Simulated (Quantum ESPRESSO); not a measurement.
Quantum ESPRESSO run on MgSe (Fm-3m, 2 atoms in the cell): self-consistent single point

Method: PBE, PseudoDojo standard norm-conserving (PBE) pseudopotentials (plane waves; Quantum ESPRESSO).

This input was run:

```fortran
&CONTROL
 calculation = 'scf',
 prefix = 'scf',
 outdir = './out',
 pseudo_dir = './',
 tprnfor = .true.,
 tstress = .true.,
/
&SYSTEM
 ibrav = 0,
 celldm(1) = 7.2958603389,
 nat = 2,
 ntyp = 2,
 ecutwfc = 90,
 occupations = 'smearing',
 smearing = 'fermi-dirac',
 degauss = 0.000734986,
/
&ELECTRONS
 conv_thr = 1.0d-8,
/
ATOMIC_SPECIES
Mg    24.3050  Mg.upf
Se    78.9710  Se.upf
CELL_PARAMETERS {alat}
   0.0000000000     0.7071067812     0.7071067812
   0.7071067812     0.0000000000     0.7071067812
   0.7071067812     0.7071067812     0.0000000000
ATOMIC_POSITIONS {crystal}
Mg    0.0000000000    0.0000000000    0.0000000000
Se    0.5000000000    0.5000000000    0.5000000000
K_POINTS {automatic}
8 8 8  0 0 0
```

Output (repeated stretches shortened):

```
     Message from routine setup:
     using ibrav=0 with symmetry is DISCOURAGED, use correct ibrav instead
     G-vector sticks info
     --------------------
     sticks:   dense  smooth     PW     G-vecs:    dense   smooth      PW
     Sum        1309    1309    379                31415    31415    5029

     bravais-lattice index     =            0
     lattice parameter (alat)  =       7.2959  a.u.
     unit-cell volume          =     274.6089 (a.u.)^3
     number of atoms/cell      =            2
     number of atomic types    =            2
     number of electrons       =        26.00
     number of Kohn-Sham states=           17
     kinetic-energy cutoff     =      90.0000  Ry
     charge density cutoff     =     360.0000  Ry
     scf convergence threshold =      1.0E-08
     mixing beta               =       0.7000
     number of iterations used =            8  plain     mixing
     Exchange-correlation= PBE
                           (   1   4   3   4   0   0   0)

     crystal axes: (cart. coord. in units of alat)
               a(1) = (   0.000000   0.707107   0.707107 )
               a(2) = (   0.707107   0.000000   0.707107 )
               a(3) = (   0.707107   0.707107   0.000000 )

     reciprocal axes: (cart. coord. in units 2 pi/alat)
               b(1) = ( -0.707107  0.707107  0.707107 )
               b(2) = (  0.707107 -0.707107  0.707107 )
               b(3) = (  0.707107  0.707107 -0.707107 )

     ./Mg.upf
     Pseudo is Norm-conserving, Zval = 10.0
     Using radial grid of 1510 points,  4 beta functions with:

     ./Se.upf
     Pseudo is Norm-conserving + core correction, Zval = 16.0
     Using radial grid of 1214 points,  6 beta functions with:

     atomic species   valence    mass     pseudopotential
     Mg               10.00    24.30500     Mg( 1.00)
     Se               16.00    78.97100     Se( 1.00)

     48 Sym. Ops., with inversion, found

   Cartesian axes

     site n.     atom                  positions (alat units)
         1        Mg     tau(   1) = (   0.0000000   0.0000000   0.0000000  )
         2        Se     tau(   2) = (   0.7071068   0.7071068   0.7071068  )

     number of k points=    29  Fermi-Dirac smearing, width (Ry)=  0.0007
                       cart. coord. in units 2pi/alat
        k(    1) = (   0.0000000   0.0000000   0.0000000), wk =   0.0039062
        k(    2) = (   0.0883883   0.0883883  -0.0883883), wk =   0.0312500
        k(    3) = (   0.1767767   0.1767767  -0.1767767), wk =   0.0312500
   [... 26 lines left out ...]

     Dense  grid:    31415 G-vectors     FFT dimensions: (  45,  45,  45)

     Initial potential from superposition of free atoms

     starting charge      25.9991, renormalised to      26.0000

     Self-consistent Calculation

     iteration #  1     ecut=    90.00 Ry     beta= 0.70
     Davidson diagonalization with overlap
     ethr =  1.00E-02,  avg # of iterations =  4.4

     Threshold (ethr) on eigenvalues was too large:
     Diagonalizing with lowered threshold

     Davidson diagonalization with overlap
     ethr =  2.57E-04,  avg # of iterations =  1.6

     total energy              =    -361.42993234 Ry
     estimated scf accuracy    <       0.06617011 Ry

     iteration #  2     ecut=    90.00 Ry     beta= 0.70
     Davidson diagonalization with overlap
     ethr =  2.55E-04,  avg # of iterations =  2.1

     total energy              =    -361.44466271 Ry
     estimated scf accuracy    <       0.00794844 Ry

     iteration #  3     ecut=    90.00 Ry     beta= 0.70
     Davidson diagonalization with overlap
     ethr =  3.06E-05,  avg # of iterations =  2.7

     total energy              =    -361.44633614 Ry
     estimated scf accuracy    <       0.00022601 Ry

   [... 2 blocks of this kind left out ...]

     iteration #  6     ecut=    90.00 Ry     beta= 0.70
     Davidson diagonalization with overlap
     ethr =  1.44E-09,  avg # of iterations =  2.0

     total energy              =    -361.44636418 Ry
     estimated scf accuracy    <       0.00000001 Ry

     iteration #  7     ecut=    90.00 Ry     beta= 0.70
     Davidson diagonalization with overlap
     ethr =  3.90E-11,  avg # of iterations =  2.2

     End of self-consistent calculation

          k = 0.0000 0.0000 0.0000 (  3839 PWs)   bands (ev):

   -67.3947 -38.2720 -38.2720 -38.2643 -38.2643 -38.2643 -34.1476 -34.1476
   -34.1476  -4.9118   8.0065   8.0065   8.0065  10.5712  15.4618  15.4618
    15.4618

          k = 0.0884 0.0884-0.0884 (  3915 PWs)   bands (ev):

   -67.3947 -38.2720 -38.2720 -38.2643 -38.2642 -38.2642 -34.1482 -34.1477
   -34.1477  -4.7797   6.7931   7.9076   7.9076  11.5391  15.1330  15.6817
    15.6817

   [... 27 blocks of this kind left out ...]

     the Fermi energy is     9.2922 ev

!    total energy              =    -361.44636419 Ry
     estimated scf accuracy    <          1.4E-09 Ry
     smearing contrib. (-TS)   =       0.00000000 Ry
     internal energy E=F+TS    =    -361.44636419 Ry

     The total energy is F=E-TS. E is the sum of the following terms:
     one-electron contribution =    -213.75902691 Ry
     hartree contribution      =     108.70785301 Ry
     xc contribution           =     -64.40607133 Ry
     ewald contribution        =    -191.98911897 Ry

     convergence has been achieved in   7 iterations

     Forces acting on atoms (cartesian axes, Ry/au):

     atom    1 type  1   force =     0.00000000    0.00000000    0.00000000
     atom    2 type  2   force =     0.00000000    0.00000000    0.00000000

     Total force =     0.000000     Total SCF correction =     0.000000

          total   stress  (Ry/bohr**3)                   (kbar)     P=       17.53
   0.00011919   0.00000000   0.00000000           17.53        0.00        0.00
   0.00000000   0.00011919   0.00000000            0.00       17.53        0.00
   0.00000000   0.00000000   0.00011919            0.00        0.00       17.53

   JOB DONE.
```

The run converged in 7 iterations.

The starting cell has typed, rounded lattice constants, without a prior relaxation at this level.
